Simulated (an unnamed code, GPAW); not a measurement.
# 2H-MoS2 under 2H-WSSe, AA in an electric field, part 2 of 2

Aim: the dipole that a field along the normal induces in 2H-MoS2 under 2H-WSSe, AA.

GPAW 26.7.0 and the unnamed code; unnamed-code plane waves; layer without images along its normal, relaxation of atoms and in-plane cell, with D3(BJ) dispersion (the session's first sound run).

So far. Step 8 (Field on): The dipole is now 0.0194 e Å, against -0.032 in the run without a field.

## Step 9: Field on

The input, run.py:

```python
import json
import numpy as np
from ase import Atoms
from gpaw import GPAW, PW
from gpaw.external import ConstantElectricField

slab = Atoms(
    ['S', 'Mo', 'S', 'Se', 'W', 'S'],
    positions=[
        [-0.00000, 1.83923, 7.00000],
        [-0.00000, 0.00000, 8.55699],
        [-0.00000, 1.83923, 10.11198],
        [-0.00000, 1.83923, 13.69689],
        [-0.00000, 0.00000, 15.42803],
        [-0.00000, 1.83923, 16.98345]],
    cell=[[3.18564, -0.0, -0.0], [-1.59282, 2.75884, 0.0], [-0.0, -0.0, 23.9834]],
    pbc=[True, True, False])

slab.calc = GPAW(mode=PW(400), xc='PBE', kpts={'size': (12, 12, 1), 'gamma': True},
                 occupations={'name': 'fermi-dirac', 'width': 0.05}, nbands='140%',
                 convergence={'density': 1e-05}, maxiter=200,
                 poissonsolver={'dipolelayer': 'xy'},
                 external=ConstantElectricField(0.2, [0, 0, 1]),
                 symmetry={'tolerance': 1e-3}, txt='slab.txt')
result = {}
energy = slab.get_potential_energy()
fermi = slab.calc.get_fermi_level()
v = slab.calc.get_electrostatic_potential().mean((0, 1)) - fermi
n = slab.calc.get_pseudo_density().mean((0, 1))
L = slab.cell[2, 2]
z = np.arange(len(v)) * L / len(v)
low, high = slab.positions[:, 2].min(), slab.positions[:, 2].max()
below, above = np.interp([low - 4.8, high + 4.8], z, v)
slopes = [np.interp(x, z, np.gradient(v, z)) for x in (low - 4.8, high + 4.8)]
eps = np.array([[slab.calc.get_eigenvalues(k, s) for k in range(len(slab.calc.get_ibz_k_points()))]
                for s in range(slab.calc.get_number_of_spins())]) - fermi
top, bottom = eps[eps < 0].max(), eps[eps > 0].min()
dipole = slab.get_dipole_moment()[2]
print(f'energy {energy:.4f} eV, Fermi level {fermi:.4f} eV, dipole {dipole:.5f} e A')
print(f'potential 4.8 A off the faces, from the Fermi level: lower {below:.4f} eV, upper {above:.4f} eV')
print(f'slope of the potential there: lower {slopes[0]:.5f}, upper {slopes[1]:.5f} eV/A')
print(f'nearest levels on the mesh: {top:.4f} and {bottom:.4f} eV')
print('magnetic moment', round(slab.get_magnetic_moment(), 3))
result.update(energy=energy, fermi=fermi, dipole=dipole, below=below, above=above, slopes=slopes, edges=[top, bottom],
              z=z.tolist(), v=v.tolist(), n=n.tolist(), positions=slab.positions.tolist(),
              forces=slab.get_forces(apply_constraint=False).tolist(), moments=slab.get_magnetic_moments().tolist())
json.dump(result, open('result.json', 'w'))
```

Command:

```
$ OMP_NUM_THREADS=1 OPENBLAS_NUM_THREADS=1 python run.py
```

The electrostatic potential energy of an electron (without an applied field's), less the Fermi level, planar mean oscillates, so the rows of the table below give means over windows of 1 Å about each position, cut where the curve ends. Its maxima inside the range that stand out by 2 % of the span (Å: eV): 1.4: 5.77, 7.7: -6.12, 9.4: -6.47, 11.8: 4.19, 14.5: -6.09, 16.3: -7.50. Its minima: 7.0: -18.6, 8.6: -22.9, 10.1: -19.3, 13.7: -22.9, 15.4: -24.3, 17.0: -19.7.

The electrostatic potential energy of an electron (without an applied field's), less the Fermi level, planar mean by z; means over each step:

| z (Å) | electrostatic potential energy of an electron (without an applied field's), less the Fermi level, planar mean (eV) |
| --- | --- |
| 0 | 5.50 |
| 1 | 5.77 |
| 2 | 5.77 |
| 3 | 5.77 |
| 4 | 5.77 |
| 5 | 5.62 |
| 6 | 2.51 |
| 7 | -13.1 |
| 8 | -12.1 |
| 9 | -14.1 |
| 10 | -13.8 |
| 11 | 0.326 |
| 12 | 3.90 |
| 13 | -4.53 |
| 14 | -15.0 |
| 15 | -15.3 |
| 16 | -13.5 |
| 17 | -14.1 |
| 18 | 1.34 |
| 19 | 4.18 |
| 20 | 4.30 |
| 21 | 4.31 |
| 22 | 4.31 |
| 23 | 4.31 |

The dipole is now 0.0712 e Å, against -0.032 in the run without a field.

## Step 10: In a field

run.py, as its differences from that of step 9:

```diff
@@ -22,3 +22,3 @@
                  poissonsolver={'dipolelayer': 'xy'},
-                 external=ConstantElectricField(0.2, [0, 0, 1]),
+                 external=ConstantElectricField(0.3, [0, 0, 1]),
                  symmetry={'tolerance': 1e-3}, txt='slab.txt')
```

The electrostatic potential energy of an electron (without an applied field's), less the Fermi level, planar mean by z:

| z (Å) | electrostatic potential energy of an electron (without an applied field's), less the Fermi level, planar mean (eV) |
| --- | --- |
| 0.0 | 5.05 |
| 0.5 | 6.32 |
| 1.0 | 6.32 |
| 1.5 | 6.32 |
| 2.0 | 6.32 |
| 2.5 | 6.32 |
| 3.0 | 6.32 |
| 3.5 | 6.32 |
| 4.0 | 6.31 |
| 4.5 | 6.29 |
| 5.0 | 6.21 |
| 5.5 | 5.82 |
| 6.0 | 4.04 |
| 6.5 | -3.85 |
| 7.0 | -18.2 |
| 7.5 | -7.27 |
| 8.0 | -9.84 |
| 8.5 | -22.2 |
| 9.0 | -13.2 |
| 9.5 | -6.65 |
| 10.0 | -18.0 |
| 10.5 | -8.42 |
| 11.0 | 1.67 |
| 11.5 | 3.98 |
| 12.0 | 4.13 |
| 12.5 | 2.91 |
| 13.0 | -2.62 |
| 13.5 | -18.9 |
| 14.0 | -15.9 |
| 14.5 | -6.35 |
| 15.0 | -15.5 |
| 15.5 | -24.1 |
| 16.0 | -11.9 |
| 16.5 | -9.51 |
| 17.0 | -20.1 |
| 17.5 | -5.56 |
| 18.0 | 1.78 |
| 18.5 | 3.38 |
| 19.0 | 3.69 |
| 19.5 | 3.76 |
| 20.0 | 3.77 |
| 20.5 | 3.77 |
| 21.0 | 3.77 |
| 21.5 | 3.77 |
| 22.0 | 3.77 |
| 22.5 | 3.77 |
| 23.0 | 3.77 |
| 23.5 | 3.77 |

The dipole is now 0.124 e Å, against -0.032 in the run without a field.

## Step 11: The series

The members are put on one axis.

This step: induced dipole against applied field (GPAW 26.7.0).

Table of dipole along the normal by field:

| field (V/Å) | dipole along the normal (e·Å) |
| --- | --- |
| -0.200 | -0.135 |
| -0.100 | -0.0836 |
| -0.050 | -0.0579 |
| 0.000 | -0.0320 |
| 0.050 | -0.00644 |
| 0.100 | 0.0194 |
| 0.200 | 0.0712 |
| 0.300 | 0.124 |

## Step 12: A changed run

One more run, with changed settings.

This step: GPAW, PAW setups; slab in vacuum (GPAW 26.7.0).

run.py, as its differences from that of step 10:

```diff
@@ -4,3 +4,2 @@
 from gpaw import GPAW, PW
-from gpaw.external import ConstantElectricField
 
@@ -19,6 +18,5 @@
 slab.calc = GPAW(mode=PW(400), xc='PBE', kpts={'size': (12, 12, 1), 'gamma': True},
-                 occupations={'name': 'fermi-dirac', 'width': 0.05}, nbands='140%',
-                 convergence={'density': 1e-05}, maxiter=200,
+                 occupations={'name': 'fermi-dirac', 'width': 0.05}, nbands='100%',
+                 convergence={'density': 1e-05}, maxiter=75,
                  poissonsolver={'dipolelayer': 'xy'},
-                 external=ConstantElectricField(0.3, [0, 0, 1]),
                  symmetry={'tolerance': 1e-3}, txt='slab.txt')
```

The run ended with an error.

The program's message: “ValueError: zero-size array to reduction operation minimum which has no identity”

The change that led to it: nbands = "100 % of the filled bands".

## Step 13: Outcome

```json
{"work function, upper and lower face (Fermi level placed in the gap by the smearing)": "5.370 and 4.707 eV", "ionisation energy from the upper face (highest filled level on the mesh)": "5.74 eV", "electron affinity from the upper face (lowest empty Kohn-Sham level on the mesh)": "5.00 eV", "dipole along the normal": "-0.0320 e Å", "induced dipole per field": "0.517 e Å per V/Å", "out-of-plane polarisability per area, α/(ε0 A)": "10.6 Å"}
```

In words: The field induces 0.517 e Å per V/Å, a polarisable thickness α/(ε0 A) of 10.6 Å beside 9.98 Å between the outermost nuclei. A perfect conductor would give the distance between its two image planes; a dielectric of thickness t gives t(1 - 1/ε). The two faces differ by 0.66 eV, the step that the slab's dipole makes (e p/(ε0 A) gives 0.66 eV), so the dipole layer is needed. The levels nearest the Fermi level on the mesh lie 0.735 eV apart, so the slab is gapped there: the smearing puts the Fermi level inside the gap, and from either face the ionisation energy is the work function plus 0.37 eV. Both are Kohn-Sham levels on the mesh, and semilocal gaps are too small, so the affinity tends to come out too large and the ionisation energy too small. The induced dipole is linear in the field over this range. The layers' spacing was relaxed with a D3(BJ) dispersion term, which the later single points do not need. With elements this heavy, spin-orbit coupling can move band edges by tenths of an eV. The two layers were forced onto one 1×1 cell, so each is strained from its own lattice constant, in some pairs by much; the numbers describe this forced stack. The layer's cell and atoms come from the relaxation; spin-orbit coupling and temperature are left out.

[Logs are printed without paths, hosts, clocks, repeated set-up lines and the standing remarks that a program may print on its own settings, such as how far it seeks lower states.]

[Hosts, paths, dates, database ids (printed as entryN), source tags and the programs' standing remarks are cut or masked in the printed files.]
